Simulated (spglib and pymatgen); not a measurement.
Space group C2/m (No. 12); a = 12.7250 Å, b = 3.7204 Å, c = 6.5707 Å, α = γ = 90.00°, β = 119.60°

```tsv
atom	site	symmetry	x	y	z
Cr	2a	2/m	0.0000	0.0000	0.0000
Rh	4i	m	0.2602	0.0000	0.2755
Se	4i	m	0.3673	0.0000	0.0284
Se	4i	m	0.1280	0.0000	0.4572
```

Expand the sites to the full conventional cell.

14 atoms, in fractional coordinates:

```csv
atom,x,y,z
Cr,0.0000,0.0000,0.0000
Cr,0.5000,0.5000,0.0000
Rh,0.2398,0.5000,0.7245
Rh,0.2602,0.0000,0.2755
Rh,0.7398,0.0000,0.7245
Rh,0.7602,0.5000,0.2755
Se,0.1327,0.5000,0.9716
Se,0.3673,0.0000,0.0284
Se,0.6327,0.0000,0.9716
Se,0.8673,0.5000,0.0284
Se,0.1280,0.0000,0.4572
Se,0.3720,0.5000,0.5428
Se,0.6280,0.5000,0.4572
Se,0.8720,0.0000,0.5428
```

Structure: Materials Project mp-1077996, relaxed with DFT. Worked out with spglib and pymatgen to 0.01 Å.
